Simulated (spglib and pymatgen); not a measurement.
Film: SrNiF6, R-3m, hexagonal axes (No. 166), a = b = 7.1043 Å, c = 6.6110 Å, α = β = 90.00°, γ = 120.00°.

Substrate: Si, Fd-3m, origin choice 1 (No. 227), a = b = c = 5.4437 Å, α = β = γ = 90.00°; face (110).

How well do low-index faces of SrNiF6 match Si (110)? Give a small common cell within about 3 % in length and 1 % in angle.

This is not unique; one that fits is lattice matching after Zur and McGill, cells up to 250 Å², about 3 % in length and 1 % in angle, strain as put on the film; geometry alone, chemistry at the interface ignored.

| film face | film meshes | substrate meshes | area (Å²) | side 1 (Å) | side 2 (Å) | angle (°) | strain 1 (%) | strain 2 (%) |
|---|---|---|---|---|---|---|---|---|
| (001) | none | – | – | – | – | – | – | – |
| (100) | 4 | 9 | 188.6 | 6.67 | 28.29 | 90.0 | +0.8 | -0.5 |
| (110) | 7 | 9 | 188.6 | 11.55 | 16.78 | 76.7 | -1.8 | +1.4 |
| (012) | 5 | 8 | 167.6 | 11.55 | 15.40 | 70.5 | -1.4 | +3.0 |

Si: Structure: Materials Project mp-149, relaxed with DFT.

The structure is the DFT-relaxed one (GGA, GGA+U or r2SCAN) of Materials Project entry mp-555718. By spglib and pymatgen, symprec 0.01 Å.
